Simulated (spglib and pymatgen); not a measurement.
**MgTe(PbO3)2: one structure**

```
CELL_PARAMETERS angstrom
      5.70867     0.00000     0.00000
      2.84790     4.94925     0.00000
      2.84386     1.64595     4.67435
ATOMIC_POSITIONS crystal
  Mg 0.99040 0.99990 0.00530
  Te 0.49600 0.50000 0.50200
  Pb 0.72860 0.74260 0.75940
  Pb 0.22440 0.25750 0.26490
  O  0.25230 0.74260 0.74010
  O  0.27140 0.73940 0.24570
  O  0.74270 0.73520 0.27440
  O  0.75250 0.26160 0.25900
  O  0.73330 0.26390 0.74650
  O  0.25840 0.25740 0.72880
```

Compute the reciprocal basis b1, b2, b3 (a_i·b_j = 2π δ_ij).

rows in 1/Å:
```
 1.1006  -0.6333  -0.4466
 0.0000   1.2695  -0.4470
 0.0000   0.0000   1.3442
```

Zone volume 1.878 Å⁻³.

Reduce the Γ-centred 10×10×10 Monkhorst–Pack mesh by symmetry and time reversal: how many points are left?

504 of 1000.

Coordinates from mp-1222171 of the Materials Project (computed, not measured). By spglib and pymatgen, symprec 0.01 Å.
